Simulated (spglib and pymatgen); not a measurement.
CePRuO in P4/nmm

Space group P4/nmm, origin choice 1 (No. 129); a = b = 4.0209 Å, c = 8.0192 Å, α = β = γ = 90.00°

| atom | site | symmetry | x | y | z |
|---|---|---|---|---|---|
| Ce | 2c | 4mm | 0.5000 | 0.0000 | 0.1509 |
| P | 2c | 4mm | 0.0000 | 0.5000 | 0.3529 |
| Ru | 2b | -4m2 | 0.5000 | 0.5000 | 0.5000 |
| O | 2a | -4m2 | 0.0000 | 0.0000 | 0.0000 |

Problem. What layers does a cut along (101) meet, and what is the surface unit cell?

Solution. Surface mesh 4.021 Å × 8.971 Å, angle 90.0°, area 36.07 Å². The stacking repeats (up to a lateral shift) every 3.594 Å. Layers (atoms within 0.1 Å grouped), per mesh:

```tsv
layer	height (Å)	atoms	gap to next (Å)
1	0.00	P	0.53
2	0.53	Ru O	0.54
3	1.07	Ce	0.71
4	1.78	Ce	0.54
5	2.33	O Ru	0.53
6	2.85	P	0.74
```

Coordinates from mp-21372 of the Materials Project (computed, not measured). Analysis: spglib and pymatgen, 0.01 Å.
